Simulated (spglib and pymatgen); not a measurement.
```cif
data_Br12Ca4Tl4
_chemical_formula_sum 'Ca4 Tl4 Br12'
_space_group_name_H-M_alt 'Cmcm'
_space_group_IT_number 63
_space_group_name_Hall '-C 2c 2'
_cell_length_a 4.26005
_cell_length_b 14.18617
_cell_length_c 10.87564
_cell_angle_alpha 90.000
_cell_angle_beta 90.000
_cell_angle_gamma 90.000
loop_
_atom_site_label
_atom_site_type_symbol
_atom_site_symmetry_multiplicity
_atom_site_Wyckoff_symbol
_atom_site_fract_x
_atom_site_fract_y
_atom_site_fract_z
_atom_site_occupancy
Ca1 Ca 4 a 0.00000 0.00000 0.00000 1
Tl1 Tl 4 c 0.00000 0.25668 0.25000 1
Br1 Br 8 f 0.00000 0.63488 0.05079 1
Br2 Br 4 c 0.00000 0.06779 0.75000 1
```

With the formal charges Ca +2, Tl +1, Br -1, give the electrostatic site potentials and the Ewald energy per formula unit.

Ewald energy -31.11 eV per CaTlBr3 (-3002 kJ/mol). Potentials: Ca (4a) -14.65 V, Tl (4c) -8.01 V, Br (8f) 8.18 V, Br (4c) 8.53 V (zero of potential: the cell average). This is the point-charge term alone, without repulsion, polarisation or covalency.

Structure: Materials Project mp-1205521, relaxed with DFT. Analysis: spglib and pymatgen, 0.01 Å.
